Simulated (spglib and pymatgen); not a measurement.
The cell below is in an arbitrary setting: basis, origin, orientation and order of atoms are not standard.

```yaml
crystal:
  lattice:
    - [1.65477, 2.77087, -4.64671]
    - [-10.47064, -3.42085, 2.78537]
    - [9.33144, 8.92025, -3.46855]
  atoms:
    - { symbol: B, position: [0.53121, 0.93654, 0.70384] }
    - { symbol: B, position: [0.04758, 0.11129, 0.53697] }
    - { symbol: B, position: [0.55607, 0.27816, 0.36222] }
    - { symbol: B, position: [0.23389, 0.95598, 0.04004] }
    - { symbol: B, position: [0.71752, 0.78123, 0.20691] }
    - { symbol: B, position: [0.20903, 0.61436, 0.38166] }
    - { symbol: Eu, position: [0.38255, 0.44626, 0.87194] }
    - { symbol: Eu, position: [0.83313, 0.26312, 0.05508] }
    - { symbol: Eu, position: [0.93197, 0.62940, 0.68880] }
    - { symbol: Rh, position: [0.63255, 0.69626, 0.62194] }
    - { symbol: Rh, position: [0.14442, 0.03355, 0.28465] }
    - { symbol: Rh, position: [0.13674, 0.53099, 0.78721] }
    - { symbol: Rh, position: [0.13255, 0.19626, 0.12194] }
    - { symbol: Rh, position: [0.12836, 0.86153, 0.45667] }
    - { symbol: Rh, position: [0.63674, 0.03099, 0.28721] }
    - { symbol: Rh, position: [0.62068, 0.85897, 0.45923] }
    - { symbol: Rh, position: [0.62836, 0.36153, 0.95667] }
```

Problem. Find the space group, the conventional cell and the occupied Wyckoff positions.

Solution. Orthorhombic, point group mmm, Pearson symbol oF68; the primitive cell holds 17 atoms. Sites, in one of the equivalent choices of origin:

Space group Fmmm (No. 69); a = 5.564 Å, b = 9.852 Å, c = 17.189 Å, α = β = γ = 90.00°

```json
[
 {"atom": "Eu", "site": "8i", "symmetry": "mm2", "x": "0.0000", "y": "0.0000", "z": "0.3169"},
 {"atom": "Eu", "site": "4b", "symmetry": "mmm", "x": "0.5000", "y": "0.5000", "z": "0.5000"},
 {"atom": "B", "site": "8h", "symmetry": "m2m", "x": "0.0000", "y": "0.1650", "z": "0.0000"},
 {"atom": "B", "site": "16m", "symmetry": "m..", "x": "0.0000", "y": "0.1611", "z": "0.1708"},
 {"atom": "Rh", "site": "16j", "symmetry": "..2", "x": "0.2500", "y": "0.2500", "z": "0.0847"},
 {"atom": "Rh", "site": "8f", "symmetry": "222", "x": "0.2500", "y": "0.2500", "z": "0.2500"},
 {"atom": "Rh", "site": "8i", "symmetry": "mm2", "x": "0.0000", "y": "0.0000", "z": "0.0873"}
]
```

Structure: Materials Project mp-672322, relaxed with DFT. By spglib and pymatgen, symprec 0.01 Å.
